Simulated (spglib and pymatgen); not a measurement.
Space group P2/m (No. 10); a = 7.281 Å, b = 4.662 Å, c = 8.109 Å, α = γ = 90.00°, β = 90.23°

| atom | site | symmetry | x | y | z |
|---|---|---|---|---|---|
| Sr | 1a | 2/m | 0.0000 | 0.0000 | 0.0000 |
| Ca | 1f | 2/m | 0.0000 | 0.5000 | 0.5000 |
| I | 2m | m | 0.2391 | 0.0000 | 0.3445 |
| I | 2n | m | 0.7509 | 0.5000 | 0.1784 |

**Question.** List the spots of the zero-order Laue zone for the beam along [100].

**Answer.** one of each Friedel pair, out to 0.65 1/Å (kinematic intensities, thin crystal, no double diffraction; above 0.5 % of the strongest):

| hkl | g (1/Å) | d (Å) | I (%) |
|---|---|---|---|
| 002 | 0.247 | 4.055 | 1.8 |
| 011 | 0.247 | 4.042 | 1.8 |
| 0 1 -1 | 0.247 | 4.042 | 1.8 |
| 012 | 0.327 | 3.059 | 2.7 |
| 0 1 -2 | 0.327 | 3.059 | 2.7 |
| 013 | 0.428 | 2.338 | 97 |
| 0 1 -3 | 0.428 | 2.338 | 97 |
| 020 | 0.429 | 2.331 | 100 |
| 004 | 0.493 | 2.027 | 1.1 |
| 022 | 0.495 | 2.021 | 1.5 |
| 0 2 -2 | 0.495 | 2.021 | 1.5 |
| 014 | 0.538 | 1.859 | 1.4 |
| 0 1 -4 | 0.538 | 1.859 | 1.4 |
| 005 | 0.617 | 1.622 | 3.7 |
| 015 | 0.653 | 1.532 | 0.7 |
| 0 1 -5 | 0.653 | 1.532 | 0.7 |

Structure: Materials Project mp-1101340, relaxed with DFT. Worked out with spglib and pymatgen to 0.01 Å.
